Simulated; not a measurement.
**Convergence study of the k-point mesh for CsAu (P4mm, 2 atoms in the cell)**

```
CsAu
1.0
    4.30426     0.00000     0.00000
    0.00000     4.30426     0.00000
    0.00000     0.00000     4.30426
Cs Au
1 1
Cartesian
  0.00000   0.00000   0.05000
  2.15213   2.15213   2.15213
```

Level of theory: LDA (PW92), default PAW files made with PBE (plane waves).

Base settings: basis.ecutwfc = 420 eV; kpoints.mp_grid.grid = 6 6 6; hamiltonian.xc = lda; hamiltonian.pseudopotentials = {kind: paw} (the program's default PAW files); scf.occupations.method = fermi_dirac; scf.occupations.width = 0.02 eV.

The second cell is the first with its lattice scaled by 0.98.

Only quantities that move along the ladder and can be compared are tabulated.

The count of work is k-points × plane waves × bands × iterations; it is no time. 

The starting cell comes from a database of computed structures (which also holds hypothetical and non-ambient phases and stackings), without a prior relaxation at this level. Its lattice was rescaled by up to half a per cent. One atom was moved a little off its site on purpose. Spin-orbit coupling is off. The program's pressure includes its estimate of the finite-basis (Pulay) stress.

| kpoints.mp_grid.grid | free energy less the last step's (meV/atom) | energy of the compressed cell less the first (meV/atom) | pressure (GPa) | largest difference of a force vector from the last step's (eV/Å) | gap on the mesh (eV) | count of work / last |
|---|---|---|---|---|---|---|
| 2 2 2 | 202.13 | -2.05 | -0.58 | 0.051 | 0.842 | 0.015 |
| 3 3 3 | -23.97 | -35.04 | -2.61 | 0.004 | 3.096 | 0.015 |
| 4 4 4 | 6.44 | -30.41 | -2.32 | 0.003 | 0.930 | 0.044 |
| 5 5 5 | -1.61 | -32.06 | -2.42 | 0.001 | 2.050 | 0.044 |
| 6 6 6 | 0.60 | -31.51 | -2.39 | 0.000 | 0.936 | 0.099 |
| 7 7 7 | -0.20 | -31.78 | -2.40 | 0.000 | 1.615 | 0.099 |
| 8 8 8 | 0.08 | -31.67 | -2.40 | 0.000 | 0.936 | 0.19 |
| 9 9 9 | -0.03 | -31.73 | -2.40 | 0.000 | 1.390 | 0.19 |
| 10 10 10 | 0.01 | -31.70 | -2.40 | 0.000 | 0.937 | 0.31 |
| 11 11 11 | -0.01 | -31.72 | -2.40 | 0.000 | 1.259 | 0.31 |
| 12 12 12 | 0.00 | -31.71 | -2.40 | 0.000 | 0.937 | 0.48 |
| 14 14 14 | 0.00 | -31.71 | -2.40 | 0.000 | 0.937 | 0.71 |
| 15 15 15 | 0.00 | -31.71 | -2.40 | 0.000 | 1.122 | 0.71 |
| 17 17 17 | 0.00 | -31.71 | -2.40 | 0.000 | 1.084 | 1.0 |

Coarsest kpoints.mp_grid.grid that holds the pressure within 0.1 GPa of the last step, with all finer ones: 4 4 4, at 0.044 of the last step's count of work; the step before is off by 0.21 GPa.

Coarsest kpoints.mp_grid.grid that holds the free energy within 0.5 meV/atom of the last step, with all finer ones: 7 7 7, at 0.099 of the last step's count of work; the step before is off by 0.60 meV/atom.

Coarsest kpoints.mp_grid.grid that holds the forces within 0.005 eV/Å of the last step, with all finer ones: 3 3 3, at 0.015 of the last step's count of work; the step before is off by 0.051 eV/Å.

The energy difference between the two cells stays within 1 meV/atom of the last step's from 5 5 5 on, the total only from 6 6 6 on: much of the error is common to both cells and cancels.

The gap on the mesh jumps up and down from mesh to mesh; it is no smooth measure of convergence.

Keys are those of the program.
